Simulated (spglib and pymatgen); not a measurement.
Space group P6₃/mmc (No. 194); a = 6.2013 Å, b = 6.2013 Å, c = 5.0628 Å, α = 90.00°, β = 90.00°, γ = 120.00°

```tsv
atom	site	symmetry	x	y	z
Zr	6h	mm2	0.1720	0.3439	0.2500
Al	2d	-6m2	0.6667	0.3333	0.2500
```

All Al atoms are moved by 0.15 Å along [001], the rest is kept.

Task: Give the symmetry of the changed crystal and its independent sites.

Result: Hexagonal, point group 6mm (order 12, from 24), Pearson symbol hP8. Sites in one of the equivalent settings:

Space group P6₃mc (No. 186); a = b = 6.2013 Å, c = 5.0628 Å, α = β = 90.00°, γ = 120.00°

```
atom  site  symmetry       x       y       z
----  ----  --------  ------  ------  ------
Zr      6c       .m.  0.1720  0.3439  0.2500
Al      2b       3m.  0.6667  0.3333  0.2796
```

Structure: Materials Project mp-1188018, relaxed with DFT. (spglib and pymatgen; tolerance 0.01 Å.)
